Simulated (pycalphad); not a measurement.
An equivalent pycalphad script:

```python
from pycalphad import Database, equilibrium, calculate, variables as v
import numpy as np
db = Database('COST507.tdb')
comps = ['AL', 'LI', 'MG', 'VA']
phases = ['AL12MG17', 'AL2LI3', 'AL4LI9', 'ALLI', 'ALLIMG_TAU', 'ALMG_BETA', 'ALMG_EPS', 'ALMG_GAMMA', 'BCC_A2', 'FCC_A1', 'HCP_A3', 'LIQUID']
eq = equilibrium(db, comps, phases, {v.X('LI'): 0.0069, v.X('MG'): 0.0343, v.T: np.arange(1100, 349, -40), v.P: 101325, v.N: 1}, output=['HM', 'SM'])
```

Source of the numbers: pycalphad with the COST 507 light-alloy database (1999); pressure 1 atm. The database dates from 1999; later assessments differ in places, in temperatures and in the compounds included. Phase fractions are per mole of atoms. Kinetics are ignored, which matters at the lower temperatures.

Results at three of the temperatures:

```
T = 1020.00 K, P = 101325 Pa, N = 1 mol of atoms
G = -46110 J/mol, H = 31062 J/mol, S = 75.66 J/(mol K)  (SER reference)
chemical potentials (J/mol): Al -44505, Li -101168, Mg -79894
phase             fraction      x(Al)      x(Li)      x(Mg)
LIQUID              1.0000     0.9588     0.0069     0.0343
```

```
T = 580.00 K, P = 101325 Pa, N = 1 mol of atoms
G = -19970 J/mol, H = 7543 J/mol, S = 47.44 J/(mol K)  (SER reference)
chemical potentials (J/mol): Al -19262, Li -61340, Mg -31426
phase             fraction      x(Al)      x(Li)      x(Mg)
FCC_A1              1.0000     0.9588     0.0069     0.0343
```

```
T = 500.00 K, P = 101325 Pa, N = 1 mol of atoms
G = -16335 J/mol, H = 5347 J/mol, S = 43.36 J/(mol K)  (SER reference)
chemical potentials (J/mol): Al -15745, Li -55171, Mg -25017
phase             fraction      x(Al)      x(Li)      x(Mg)
FCC_A1              1.0000     0.9588     0.0069     0.0343
```

Changes of the phase set, refined by bisection:

```
T (K)     phases above        phases below
-----  ---------------  ------------------
918.0           LIQUID     FCC_A1 + LIQUID
882.6  FCC_A1 + LIQUID              FCC_A1
462.7           FCC_A1  ALMG_BETA + FCC_A1
```

Database names, with the compositions (at.%) that they take in these runs: ALMG_BETA: Al 61 Mg 39. FCC_A1 is fcc.
